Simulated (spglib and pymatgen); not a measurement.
## Y$_{3}$Ga$_{8}$Rh$_{3}$ in Immm

Space group Immm (No. 71); a = 4.2233 Å, b = 9.8558 Å, c = 12.3523 Å, α = β = γ = 90.00°

| atom | site | symmetry | x | y | z |
|---|---|---|---|---|---|
| Y | 2c | mmm | 0.0000 | 0.0000 | 0.5000 |
| Y | 4i | mm2 | 0.0000 | 0.0000 | 0.1734 |
| Ga | 8l | m.. | 0.0000 | 0.2842 | 0.3769 |
| Ga | 8l | m.. | 0.0000 | 0.3699 | 0.1674 |
| Rh | 2b | mmm | 0.5000 | 0.0000 | 0.0000 |
| Rh | 4g | m2m | 0.0000 | 0.2195 | 0.0000 |

Q: Do the factor-group analysis of the Γ-point phonons.

A: Point group mmm, 14 atoms in the primitive cell, 42 modes. Γ = 6Ag + 3B1g + 3B2g + 6B3g + 2Au + 8B1u + 8B2u + 6B3u. Acoustic: B1u + B2u + B3u. IR active: 7B1u + 7B2u + 5B3u. Raman active: 6Ag + 3B1g + 3B2g + 6B3g. Silent: 2Au. (Labels as in phonopy's character tables, standard setting.)

Structure: Materials Project mp-1104965, relaxed with DFT. (spglib and pymatgen; tolerance 0.01 Å.)
